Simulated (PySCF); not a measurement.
Gas-phase reaction: 2 Si(CH3)4 + 2 C3H4 (propyne) ⇌ 2 H2CSiH2 + 3 C4H8 (cis-2-butene)

Method: PySCF energies plus ideal-gas RRHO corrections (1 bar). † marks an energy on the PBE0/def2-TZVP geometry and frequencies; other levels use their own. CCSD(T) freezes the core. 6-31G* has spherical d functions here. All species are closed-shell singlets. H2CSiH2: computed as isolated molecules; such fragments, hydroxides, amides, oligomers or adducts are transient or little studied in the gas. CCSD(T) isn't extrapolated to the basis-set limit.

HF/6-31G* gives ΔH°(298 K) = 407 kJ.

**Question.** What do BLYP/def2-TZVP†, CCSD(T)/def2-SVP†, PBE/def2-TZVP† give?

**Answer.** BLYP/def2-TZVP†: 346 kJ; CCSD(T)/def2-SVP†: 341 kJ; PBE/def2-TZVP†: 372 kJ. For scale, ΔH°(298 K) is 407 kJ at this level, 437 kJ at ωB97M-V/def2-TZVP†, and runs from 76 to 458 kJ over the 18 levels computed († marks an energy on the PBE0/def2-TZVP geometry).
